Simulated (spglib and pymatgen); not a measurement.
## CsVZnF$_{6}$ in Imma

Space group Imma (No. 74); a = 7.4434 Å, b = 7.6050 Å, c = 10.6756 Å, α = β = γ = 90.00°

```tsv
atom	site	symmetry	x	y	z
Cs	4e	mm2	0.0000	0.2500	0.6235
V	4a	2/m..	0.0000	0.0000	0.0000
Zn	4c	.2/m.	0.2500	0.2500	0.2500
F	4e	mm2	0.0000	0.7500	0.0672
F	4e	mm2	0.0000	0.2500	0.3201
F	16j	1	0.1889	0.0512	0.1209
```

How many optical modes are there at Γ, of which symmetry, and which show in IR and Raman spectra?

Point group mmm, 18 atoms in the primitive cell, 54 modes. Γ = 6Ag + 3B1g + 6B2g + 6B3g + 5Au + 10B1u + 9B2u + 9B3u. Acoustic: B1u + B2u + B3u. IR active: 9B1u + 8B2u + 8B3u. Raman active: 6Ag + 3B1g + 6B2g + 6B3g. Silent: 5Au. (Labels as in phonopy's character tables, standard setting.)

Coordinates from mp-1225824 of the Materials Project (computed, not measured). Analysis: spglib and pymatgen, 0.01 Å.
